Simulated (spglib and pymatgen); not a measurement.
Simulated powder pattern, Fe Kα, λ = 1.93735 Å (kinematic, ideal powder, no thermal factors, no anomalous dispersion; the 14 strongest lines at most, above 1 %, up to 2θ = 90°):

| 2θ (°) | I/Imax (%) |
|---|---|
| 21.41 | 18 |
| 25.86 | 6.6 |
| 30.46 | 14 |
| 34.15 | 11 |
| 40.37 | 29 |
| 43.33 | 100 |
| 49.08 | 18 |
| 53.17 | 16 |
| 65.57 | 12 |
| 67.72 | 7.4 |
| 71.73 | 15 |
| 73.80 | 6.8 |
| 75.26 | 11 |
| 89.25 | 11 |

Question: Pick the candidate that matches the pattern.
(A) SmMgPd, P-62m (No. 189), a = b = 7.5566 Å, c = 4.0718 Å, α = β = 90.00°, γ = 120.00°
(B) Sm4Mg3Co2, P2/m (No. 10), a = 7.7306 Å, b = 3.6711 Å, c = 8.4436 Å, α = γ = 90.00°, β = 109.31°
(C) Sm2MgGe2, P4/mbm (No. 127), a = b = 7.3759 Å, c = 4.3291 Å, α = β = γ = 90.00°
(D) SmMgTl, P-62m (No. 189), a = b = 7.6324 Å, c = 4.6868 Å, α = β = 90.00°, γ = 120.00°

Answer: C, Sm2MgGe2, P4/mbm (No. 127), a = b = 7.3759 Å, c = 4.3291 Å, α = β = γ = 90.00°

Other candidates: SmMgPd, DFT-relaxed, Materials Project mp-1079743; Sm4Mg3Co2, DFT-relaxed, Materials Project mp-571606; SmMgTl, DFT-relaxed, Materials Project mp-11987.

Structure: Materials Project mp-867932, relaxed with DFT. By spglib and pymatgen, symprec 0.01 Å.
